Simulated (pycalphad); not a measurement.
Effect of Fe content in Ti-Fe

Source of the numbers: pycalphad with the COST 507 light-alloy database (1999); pressure 1 atm. The database dates from 1999; later assessments differ in places, in temperatures and in the compounds included. Amounts are mole fractions of atoms. Diffusion is slow at the low end, where real alloys seldom reach equilibrium.

```csv
alloy,liquidus (K),first solid,solidus (K),phases at 710 K
Ti-6.28Fe (at.%),1827,BCC_A2,1670,"HCP_A3 0.87, FETI 0.13"
Ti-12.55Fe (at.%),1693,BCC_A2,1512,"HCP_A3 0.75, FETI 0.25"
Ti-25.1Fe (at.%),1416,BCC_A2,1349,"FETI 0.50, HCP_A3 0.50"
Ti-75.3Fe (at.%),…,…,…,…
```

Fill in the missing entries.


- Ti-75.3Fe (at.%), liquidus (K): 1677
- Ti-75.3Fe (at.%), first solid: LAVES_C14
- Ti-75.3Fe (at.%), solidus (K): 1564
- Ti-75.3Fe (at.%), phases at 710 K: LAVES_C14 0.75, BCC_A2 0.25

Database names, with the compositions (at.%) that they take in these runs: FETI: Ti 50 Fe 50; LAVES_C14: Fe 67-73 Ti 27-33. BCC_A2 is bcc; HCP_A3 is hcp.
